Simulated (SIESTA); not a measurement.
SIESTA run on Si (Fd-3m, 2 atoms in the cell): self-consistent single point.

Method of the run: GGA PBEsol, numerical atomic orbitals TZP, PseudoDojo PBEsol standard norm-conserving potentials (rewritten from UPF to PSML) (SIESTA 5.4.2).

```
CELL_PARAMETERS angstrom
      0.00000     2.71550     2.71550
      2.71550     0.00000     2.71550
      2.71550     2.71550     0.00000
ATOMIC_POSITIONS crystal
  Si 0.00000 0.00000 0.00000
  Si 0.25000 0.25000 0.25000
```

Reference input (self-consistent single point, DFT, GGA PBE, numerical atomic orbitals TZP, PseudoDojo PBE standard norm-conserving potentials (rewritten from UPF to PSML)): XC.functional = GGA; XC.authors = PBE; potentials = PseudoDojo PBE standard; PAO.BasisSize = TZP; PAO.EnergyShift = 0.01 Ry; MeshCutoff = 350 Ry; kgrid.MonkhorstPack = 7 7 7; OccupationFunction = FD; ElectronicTemperature = 116.05 K; MaxSCFIterations = 150; SCF.Mixer.Method = Pulay; SCF.Mixer.Weight = 0.2. This run's input differs from it in these lines:

```diff
@@ -1,2 +1,2 @@
-# files in the folder: Si.psml (PseudoDojo PBE standard)
+# files in the folder: Si.psml (PseudoDojo PBEsol standard)
 SystemName  Si
@@ -22,3 +22,3 @@
 XC.functional                GGA
-XC.authors                   PBE
+XC.authors                   PBEsol
 PAO.BasisSize                TZP
```

The program printed (abridged):

```
        iscf     Eharris(eV)        E_KS(eV)     FreeEng(eV)     dDmax    Ef(eV) dHmax(eV)
   scf:    1     -229.408879     -230.063336     -230.063336  1.792428 -4.588523  0.304683
   scf:    2     -230.070754     -230.067098     -230.067098  0.005440 -4.409520  0.226915
   scf:    3     -230.075898     -230.071973     -230.071973  0.016499 -4.323738  0.003412
   scf:    4     -230.072004     -230.071989     -230.071989  0.001025 -4.332103  0.000933
   scf:    5     -230.071989     -230.071989     -230.071989  0.000073 -4.331584  0.000037
   scf:    6     -230.071989     -230.071989     -230.071989  0.000015 -4.331590  0.000002
   scf:    7     -230.071989     -230.071989     -230.071989  0.000000 -4.331591  0.000002
SCF Convergence by DM+H criterion
max |DM_out - DM_in|         :     0.0000002347
max |H_out - H_in|      (eV) :     0.0000018044
SCF cycle converged after 7 iterations

Using DM_out to compute the final energy and forces

siesta: E_KS(eV) =             -230.0720

siesta: E_KS - E_eggbox =      -230.0720

siesta: Atomic forces (eV/Ang):
     1   -0.000004   -0.000004   -0.000004
     2    0.000004    0.000004    0.000004
   Tot    0.000000    0.000000    0.000000
   Max    0.000004
   Res    0.000004    sqrt( Sum f_i^2 / 3N )
   Max    0.000004    constrained

Stress tensor Voigt[x,y,z,yz,xz,xy] (kbar):       -7.56       -7.56       -7.56       -0.00       -0.00       -0.00
(Free)E + p*V (eV/cell)     -229.8831
Target enthalpy (eV/cell)     -230.0720

siesta: Program's energy decomposition (eV):
siesta: FreeEng =      -230.071989

   [... lines left out ...]
siesta:    -0.004716   -0.000000   -0.000000
siesta:    -0.000000   -0.004716   -0.000000
siesta:    -0.000000   -0.000000   -0.004716

siesta: Cell volume =         40.047869 Ang**3

siesta: Pressure (static):
siesta:                Solid            Molecule  Units
siesta:           0.00005136          0.00005136  Ry/Bohr**3
siesta:           0.00471595          0.00471581  eV/Ang**3
siesta:           7.55577931          7.55556221  kBar
```

The run converged in 7 iterations. Against the reference run the pressure goes from 2.77 to 0.76 GPa and the gap on the mesh goes from 0.534 to 0.424 eV.

The starting cell has typed, rounded lattice constants, without a prior relaxation at this level. Values carry the incompleteness of an atom-centred basis.
